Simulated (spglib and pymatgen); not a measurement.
**La3Si2Rh3 in Pnma**

Space group Pnma (No. 62); a = 7.8456 Å, b = 14.9730 Å, c = 5.9212 Å, α = β = γ = 90.00°

```tsv
atom	site	symmetry	x	y	z
La	8d	1	0.0247	0.6076	0.1499
La	4c	.m.	0.3420	0.2500	0.1216
Si	8d	1	0.1333	0.0935	0.3604
Rh	8d	1	0.3453	0.0379	0.1043
Rh	4c	.m.	0.1811	0.2500	0.5439
```

The cell is strained by -3 % along [100]; perpendicular directions and fractional coordinates are kept.

Which space group has the crystal after this change?

Orthorhombic, point group mmm (order 8, from 8), Pearson symbol oP32. Geometry alone; nothing is said of energy. Sites in one of the equivalent settings:

Space group Pnma (No. 62); a = 7.610 Å, b = 14.973 Å, c = 5.921 Å, α = β = γ = 90.00°

| atom | site | symmetry | x | y | z |
|---|---|---|---|---|---|
| La | 8d | 1 | 0.0247 | 0.6076 | 0.1499 |
| La | 4c | .m. | 0.3420 | 0.2500 | 0.1216 |
| Si | 8d | 1 | 0.1333 | 0.0935 | 0.3604 |
| Rh | 8d | 1 | 0.3453 | 0.0379 | 0.1043 |
| Rh | 4c | .m. | 0.1811 | 0.2500 | 0.5439 |

Coordinates from mp-601852 of the Materials Project (computed, not measured). (spglib and pymatgen; tolerance 0.01 Å.)
